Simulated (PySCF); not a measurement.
C2H5S (SMILES [CH2-]CS), charge -1, singlet, at the geometry of the source list (in this run its highest filled SCF level lies above zero, so its values depend strongly on the basis, on diffuse functions most of all); WB97X/6-31G (PySCF).

The PySCF input:
```python
from pyscf import gto, scf, dft

mol = gto.Mole()
mol.atom = '''
    C     1.29149300    0.27003000    0.00000000
    C    -0.22285000    0.41703000    0.00000000
    S    -0.97891800   -1.24066600    0.00000000
    H    -2.25819600   -0.83712000    0.00000000
    H    -0.54782000    0.96710000    0.88579300
    H    -0.54782000    0.96710000   -0.88579300
    H     1.63205400   -0.27173700    0.88549400
    H     1.63205400   -0.27173700   -0.88549400
'''
mol.basis = '6-31g'
mol.charge = -1
mol.verbose = 4
mol.build()

mf = dft.RKS(mol)
mf.xc = 'wb97x'
mf.kernel()
```

Output, abridged:

```
PySCF version 2.14.0

[INPUT] verbose = 4
[INPUT] num. atoms = 8
[INPUT] num. electrons = 34
[INPUT] charge = -1
[INPUT] spin (= nelec alpha-beta = 2S) = 0
[INPUT] symmetry False subgroup None
[INPUT] Mole.unit = angstrom
[INPUT] Symbol           X                Y                Z      unit          X                Y                Z       unit  Magmom
[INPUT]  1 C      1.291493000000   0.270030000000   0.000000000000 AA    2.440568061793   0.510282745416   0.000000000000 Bohr   0.0
[INPUT]  2 C     -0.222850000000   0.417030000000   0.000000000000 AA   -0.421125466859   0.788072485727   0.000000000000 Bohr   0.0
[INPUT]  3 S     -0.978918000000  -1.240666000000   0.000000000000 AA   -1.849886918407  -2.344518952060   0.000000000000 Bohr   0.0
[INPUT]  4 H     -2.258196000000  -0.837120000000   0.000000000000 AA   -4.267371975588  -1.581927533396   0.000000000000 Bohr   0.0
[INPUT]  5 H     -0.547820000000   0.967100000000   0.885793000000 AA   -1.035229765559   1.827554135067   1.673906173057 Bohr   0.0
[INPUT]  6 H     -0.547820000000   0.967100000000  -0.885793000000 AA   -1.035229765559   1.827554135067  -1.673906173057 Bohr   0.0
[INPUT]  7 H      1.632054000000  -0.271737000000   0.885494000000 AA    3.084135080501  -0.513508507911   1.673341144946 Bohr   0.0
[INPUT]  8 H      1.632054000000  -0.271737000000  -0.885494000000 AA    3.084135080501  -0.513508507911  -1.673341144946 Bohr   0.0

nuclear repulsion = 99.8523135281925
number of shells = 27
number of NR pGTOs = 110
number of NR cGTOs = 41
basis = 6-31g
ecp = {}

******** <class 'pyscf.dft.rks.RKS'> ********
method = RKS
initial guess = minao
damping factor = 0
level_shift factor = 0
DIIS = <class 'pyscf.scf.diis.CDIIS'>
diis_start_cycle = 1
diis_space = 8
diis_damp = 0
SCF conv_tol = 1e-09
SCF conv_tol_grad = None
SCF max_cycles = 50
direct_scf = True
direct_scf_tol = 1e-13
XC library pyscf.dft.libxc version 7.1.2
    S. Lehtola, C. Steigemann, M. J. T. Oliveira, and M. A. L. Marques,  SoftwareX 7, 1–5 (2018)
XC functionals = wb97x
    J.-D. Chai and M. Head-Gordon,  J. Chem. Phys. 128, 084106 (2008)
radial grids:
    Treutler-Ahlrichs [JCP 102, 346 (1995); DOI:10.1063/1.469408] (M4) radial grids

becke partition: Becke, JCP 88, 2547 (1988); DOI:10.1063/1.454033
pruning grids: <function nwchem_prune>
grids dens level: 3
symmetrized grids: False
atomic radii adjust function: <function treutler_atomic_radii_adjust>
small_rho_cutoff = 0
Set gradient conv threshold to 3.16228e-05
Initial guess from minao.
tot grids = 96160
init E= -477.37180624498
  HOMO = -0.185207163796526  LUMO = 0.0436678829478747  gap/eV = 6.22801
cycle= 1 E= -477.132143320372  delta_E= 0.24  |g|= 0.501  |ddm|= 2.53
  HOMO = 0.136783620172427  LUMO = 0.317142921670561  gap/eV = 4.90783
cycle= 2 E= -477.176684306339  delta_E= -0.0445  |g|= 0.381  |ddm|= 1.72
  HOMO = 0.0161431710609812  LUMO = 0.318194138172203  gap/eV = 8.21923
cycle= 3 E= -477.21835077286  delta_E= -0.0417  |g|= 0.0331  |ddm|= 0.704
  HOMO = 0.0141616902070019  LUMO = 0.313691419936439  gap/eV = 8.15062
cycle= 4 E= -477.218748503748  delta_E= -0.000398  |g|= 0.012  |ddm|= 0.105
  HOMO = 0.0121925316602038  LUMO = 0.316179859043694  gap/eV = 8.27192
cycle= 5 E= -477.218820929883  delta_E= -7.24e-05  |g|= 0.00203  |ddm|= 0.0478
  HOMO = 0.0121125578327883  LUMO = 0.31571499398795  gap/eV = 8.26144
cycle= 6 E= -477.218826059801  delta_E= -5.13e-06  |g|= 0.000595  |ddm|= 0.0202
  HOMO = 0.0121910268551739  LUMO = 0.315744904226943  gap/eV = 8.26012
cycle= 7 E= -477.218826604416  delta_E= -5.45e-07  |g|= 0.000195  |ddm|= 0.00798
  HOMO = 0.0121731245845831  LUMO = 0.315732851709134  gap/eV = 8.26028
cycle= 8 E= -477.218826627419  delta_E= -2.3e-08  |g|= 6.53e-05  |ddm|= 0.00105
  HOMO = 0.0121725871889582  LUMO = 0.315732409949385  gap/eV = 8.26028
cycle= 9 E= -477.218826631394  delta_E= -3.98e-09  |g|= 1.27e-05  |ddm|= 0.000485
  HOMO = 0.0121714271892237  LUMO = 0.3157330865536  gap/eV = 8.26033
cycle= 10 E= -477.218826631714  delta_E= -3.19e-10  |g|= 4.89e-06  |ddm|= 0.000138
  HOMO = 0.0121719372995195  LUMO = 0.315732913129453  gap/eV = 8.26031
Extra cycle  E= -477.218826631762  delta_E= -4.87e-11  |g|= 2.71e-06  |ddm|= 4.58e-05
converged SCF energy = -477.218826631762
```
